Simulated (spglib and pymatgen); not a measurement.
```
YCO4
1.0
    4.88992     0.00000     0.00000
    0.00000     7.17072     0.00000
    0.00000     0.00000     8.73356
Y C O
4 4 16
Cartesian
  0.11222   6.28930   2.95762
  2.33274   0.88142   7.32440
  2.55718   4.46678   5.77594
  4.77770   2.70394   1.40916
  0.03257   6.82853   5.88231
  2.41239   0.34219   1.51553
  2.47753   3.92755   2.85125
  4.85735   3.24317   7.21803
  4.72836   4.94077   1.21554
  2.60652   2.22995   5.58232
  2.28340   5.81531   7.51802
  0.16156   1.35541   3.15124
  2.62598   6.79325   2.55177
  4.70890   0.37747   6.91855
  0.18102   3.96283   6.18179
  2.26394   3.20789   1.81501
  3.71766   4.15658   3.21718
  3.61722   3.01414   7.58396
  1.27270   6.59950   5.51638
  1.17226   0.57122   1.14960
  1.53421   4.39945   3.60390
  0.91075   2.77127   7.97068
  3.97917   6.35663   5.12966
  3.35571   0.81409   0.76288
```

Task: Compute the reciprocal basis b1, b2, b3 (a_i·b_j = 2π δ_ij).

Result: rows in 1/Å:
```
1.2849  0.0000  0.0000
0.0000  0.8762  0.0000
0.0000  0.0000  0.7194
```

Zone volume 0.8100 Å⁻³.

Task: Reduce the Γ-centred 5×3×3 Monkhorst–Pack mesh by symmetry and time reversal: how many points are left?

Result: 12 of 45.

The structure is the DFT-relaxed one (GGA, GGA+U or r2SCAN) of Materials Project entry mp-726614. Analysis: spglib and pymatgen, 0.01 Å.
